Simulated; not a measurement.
Breaking a bond: AsH, triplet.

UHF/cc-pVTZ; UMP2 = unnamed code with MP2 on UHF/cc-pVTZ, cores with 3d frozen; UCCSD = CCSD on UHF/cc-pVTZ, cores with 3d frozen; UCCSD(T) = CCSD(T) on UHF/cc-pVTZ, cores with 3d frozen; CASSCF(6,5)/cc-pVTZ; MRCISD+Q = FIC MRCISD+Q on CASSCF(6,5)/cc-pVTZ, cores with 3d frozen; NEVPT2 = SC NEVPT2 on CASSCF(6,5)/cc-pVTZ, cores with 3d frozen; NEVPT4(SD) = FIC NEVPT4(SD) on CASSCF(6,5)/cc-pVTZ, cores with 3d frozen; UCCSDT = unnamed code with CCSDT on UHF/cc-pVTZ, cores with 3d frozen; UCCSDT(Q) = CCSDT(Q) on UHF/cc-pVTZ, cores with 3d frozen; UKS-PBE0 = unrestricted PBE0/cc-pVTZ; UKS-B3LYP = unrestricted B3LYP/cc-pVTZ; UKS-PBE = unrestricted PBE/cc-pVTZ; FCI = full CI/cc-pVTZ, cores with 3d frozen run with an electronic-structure code.

All curves are set to zero at 1.53 Å and compared with full CI in the same basis at 1.53, 1.60, 1.61, 1.69, 1.78, 1.90, 2.08, 2.32, 2.52, 2.74, 3.02, 3.42, 3.79, 4.14, 4.58, 5.30, 6.25 Å.

**Question.** Order the methods by the spread of their error (largest minus smallest) over these points.

**Answer.** MRCISD+Q has the smallest spread and UHF the largest. In order (kJ/mol): MRCISD+Q 1.28, UCCSDT(Q) 1.49, UCCSDT 2.23, NEVPT4(SD) 3.60, UCCSD(T) 8.41, UCCSD 14.16, NEVPT2 15.66, UKS-PBE0 18.72, UKS-PBE 20.03, UKS-B3LYP 25.22, CASSCF(6,5) 44.68, UMP2 49.58, UHF 99.90.

Errors against full CI at some of the points (kJ/mol):

```tsv
method	1.90 Å	2.32 Å	3.02 Å	3.79 Å	6.25 Å
MRCISD+Q	0.3	0.4	-0.5	-0.8	-0.9
UCCSDT(Q)	0.0	0.1	-0.4	-0.8	-1.4
UCCSDT	0.1	0.6	0.2	-0.8	-1.4
NEVPT4(SD)	-0.4	-1.2	-3.0	-3.5	-3.6
UCCSD(T)	0.7	4.7	3.6	-1.0	-1.8
UCCSD	2.8	9.6	2.6	-3.1	-3.9
NEVPT2	-3.4	-7.7	-13.7	-15.4	-15.7
UKS-PBE0	5.1	17.8	12.6	10.5	10.4
UKS-PBE	-4.5	1.3	13.0	15.0	15.5
UKS-B3LYP	1.5	11.6	19.3	23.5	25.2
CASSCF(6,5)	-9.0	-21.9	-39.3	-43.9	-44.7
UMP2	11.8	28.1	-10.8	-19.6	-20.7
UHF	15.1	-11.1	-71.0	-83.1	-84.8
```

The unrestricted determinant behind UHF, UMP2, UCCSD, UCCSD(T), UCCSDT, UCCSDT(Q) is spin-contaminated at 2.08 to 6.25 Å (<S²> up to 3.0, against 2.00 for a pure triplet). The unrestricted determinant behind UKS-PBE0, UKS-B3LYP is spin-contaminated at 2.32 to 6.25 Å (<S²> up to 3.0, against 2.00 for a pure triplet). The unrestricted determinant behind UKS-PBE is spin-contaminated at 2.52 to 6.25 Å (<S²> up to 3.0, against 2.00 for a pure triplet).
